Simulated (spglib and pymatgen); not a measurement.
RbMnO$_{2}$ structure problem

This cell was written in a non-standard basis with a shifted origin.

```
RbMnO2
1.0
    0.02183   -10.80707     2.40107
    2.86426    -6.89739    -2.02274
    4.33963    -4.37479     8.93828
Mn O Rb
6 12 6
Direct
  0.21357   0.66937   0.89518
  0.26497   0.96987   0.65888
  0.54437   0.33537   0.56228
  0.91637   0.31437   0.99318
  0.86497   0.01387   0.22948
  0.58557   0.64837   0.32608
  0.55427   0.23937   0.74358
  0.28057   0.89237   0.83738
  0.84937   0.09137   0.05098
  0.57567   0.74437   0.14478
  0.94557   0.23687   0.16538
  0.50917   0.43007   0.39008
  0.87487   0.91257   0.40798
  0.92867   0.40387   0.80688
  0.20127   0.57987   0.08148
  0.25507   0.07117   0.48038
  0.62077   0.55367   0.49828
  0.18437   0.74687   0.72298
  0.42067   0.00737   0.91338
  0.81187   0.28737   0.67808
  0.10317   0.56477   0.56288
  0.70927   0.97637   0.97498
  0.31807   0.69637   0.21028
  0.02677   0.41897   0.32548
```

### Question
Reduce this cell to its standard setting and name the space group.

### Answer
Triclinic, point group -1, Pearson symbol aP24; the primitive cell holds 24 atoms. Sites, in one of the equivalent choices of origin:

Space group P-1 (No. 2); a = 6.552 Å, b = 7.738 Å, c = 8.496 Å, α = 77.12°, β = 88.58°, γ = 78.77°

| atom | site | symmetry | x | y | z |
|---|---|---|---|---|---|
| Rb | 2i | 1 | 0.1569 | 0.1111 | 0.1187 |
| Rb | 2i | 1 | 0.1751 | 0.1288 | 0.5308 |
| Rb | 2i | 1 | 0.0192 | 0.4576 | 0.7661 |
| Mn | 2i | 1 | 0.4147 | 0.6780 | 0.2147 |
| Mn | 2i | 1 | 0.5996 | 0.3261 | 0.4510 |
| Mn | 2i | 1 | 0.5975 | 0.3229 | 0.1181 |
| O | 2i | 1 | 0.2264 | 0.7757 | 0.3627 |
| O | 2i | 1 | 0.7887 | 0.2368 | 0.2994 |
| O | 2i | 1 | 0.2263 | 0.7694 | 0.0362 |
| O | 2i | 1 | 0.3912 | 0.3839 | 0.6068 |
| O | 2i | 1 | 0.6099 | 0.6176 | 0.0541 |
| O | 2i | 1 | 0.3982 | 0.3744 | 0.2788 |

Structure: Materials Project mp-559700, relaxed with DFT. By spglib and pymatgen, symprec 0.01 Å.
